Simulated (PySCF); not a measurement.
Gas-phase reaction: InF3 + 3 HF = InH3 + 6 F

Method: PySCF energies plus ideal-gas RRHO corrections (1 bar). † marks an energy on the PBE0/def2-TZVP geometry and frequencies. MP2 and CCSD(T) freeze the core. Open shells (unrestricted): F (multiplicity 2); the rest are closed-shell singlets. Spin-orbit splitting is ignored; it lowers the true energy and changes the entropy of F. In: scalar-relativistic def2 core potential, no spin-orbit coupling. InH3: computed as isolated molecules; such fragments, hydroxides, amides, oligomers or adducts are transient or little studied in the gas. MP2 isn't extrapolated to the basis-set limit. CCSD(T) isn't extrapolated to the basis-set limit.

PBE0/def2-SVP† gives ΔH°(298 K) = 2056 kJ.

Q: What do CCSD(T)/def2-TZVPP†, MP2/def2-TZVPP†, MP2/def2-SVP† give?

A: CCSD(T)/def2-TZVPP†: 2144 kJ; MP2/def2-TZVPP†: 2325 kJ; MP2/def2-SVP†: 2174 kJ. For scale, ΔH°(298 K) is 2056 kJ at this level, 2163 kJ at ωB97M-V/def2-TZVP†, and runs from 1391 to 2625 kJ over the 18 levels computed.
